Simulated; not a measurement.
We look at the energy of the reaction as written. Reaction: 8 Hf (hcp) + 4 N2 (gas) → cell A. The sign is products less reactants.

Cell A: a slab of HfN (rock salt, Fm-3m) cut along (100), 16 atoms, oblique cell of 3.22 × 4.55 Å (10.3 Å²), symmetry P4/nmm, 16.1 Å thick under 16 Å of vacuum, in-plane vectors held at the crystal's; planes from bottom to top: HfN × 8; all atoms within 0.5 Å of the crystal's sites, so no reconstruction; partly filled levels (a metallic host or states in the gap) with PBE; spin state with PBE: run without spin, k-point mesh 13×9×1.
```
CELL_PARAMETERS angstrom
      3.21593     0.00000     0.00000
     -3.21593     3.21593     0.00000
      0.00000     0.00000    31.91802
ATOMIC_POSITIONS crystal
  Hf 0.00000 0.00000 0.32225
  Hf 0.00000 0.50000 0.25434
  Hf 0.00000 0.00000 0.46520
  Hf 0.00000 0.50000 0.39249
  Hf 0.00000 0.00000 0.60751
  Hf 0.00000 0.50000 0.53480
  Hf 0.00000 0.00000 0.74566
  Hf 0.00000 0.50000 0.67775
  N  0.00000 0.00000 0.24818
  N  0.00000 0.50000 0.32154
  N  0.00000 0.00000 0.39397
  N  0.00000 0.50000 0.46333
  N  0.00000 0.00000 0.53667
  N  0.00000 0.50000 0.60603
  N  0.00000 0.00000 0.67846
  N  0.00000 0.50000 0.75182
```

Reference: Hf (hcp, P6₃/mmc), 2 atoms in the cell, k-point mesh 24×24×12 on the run's own vectors. Conventional cell: a = b = 3.2045 Å, c = 5.0723 Å, α = β = 90.00°, γ = 120.00°.

Reference: an isolated N2 molecule (singlet) in a box of 11 × 11 × 13 Å.

Computed with an electronic-structure code (plane waves, PAW), the program's default PAW set, cutoff 420 eV, 500 eV for r2SCAN. The structures are at rest with PBE, within the held lattices; other levels are single points on them. Neutral cells; Fermi-Dirac smearing of at most 0.10 eV in the solids, energies taken to zero width. The lattices are those relaxed with PBE, so at other levels the solids can be strained, which adds to the spread. A dispersion term (D3(BJ), or D4 for r2SCAN) was computed beside these levels and is taken off wherever the name lacks it. No zero-point or thermal terms. No structure search was made; lower ones may exist. Spin-orbit coupling is left out. Values are for these cell sizes.

**Question.** Estimate the value that r2SCAN returns for this input.

**Answer.** -27.96 eV, for 8 Hf (hcp) + 4 N2 (gas) → cell A.

**Question.** List the value at the remaining levels and say how far they part.

**Answer.** 
| Method | value (eV) | less r2SCAN |
|---|---|---|
| PBE | -24.69 | 3.27 |

The levels span 3.27 eV, from r2SCAN (-27.96) to PBE (-24.69).

The program is a quantum-chemistry and plane-wave code.
